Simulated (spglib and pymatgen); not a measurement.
Space group I4/mmm (No. 139); a = b = 3.8889 Å, c = 12.3567 Å, α = β = γ = 90.00°

```csv
atom,site,symmetry,x,y,z
Eu,4e,4mm,0.0000,0.0000,0.3558
Ti,2a,4/mmm,0.0000,0.0000,0.0000
O,4e,4mm,0.0000,0.0000,0.1630
O,4c,mmm.,0.0000,0.5000,0.0000
```

Task: Do the factor-group analysis of the Γ-point phonons.

Result: Point group 4/mmm, 7 atoms in the primitive cell, 21 modes. Γ = 2A1g + 2Eg + 4A2u + B2u + 5Eu. Acoustic: A2u + Eu. IR active: 3A2u + 4Eu. Raman active: 2A1g + 2Eg. Silent: B2u. (Labels as in phonopy's character tables, standard setting.)

Structure: Materials Project mp-1025200, relaxed with DFT. (spglib and pymatgen; tolerance 0.01 Å.)
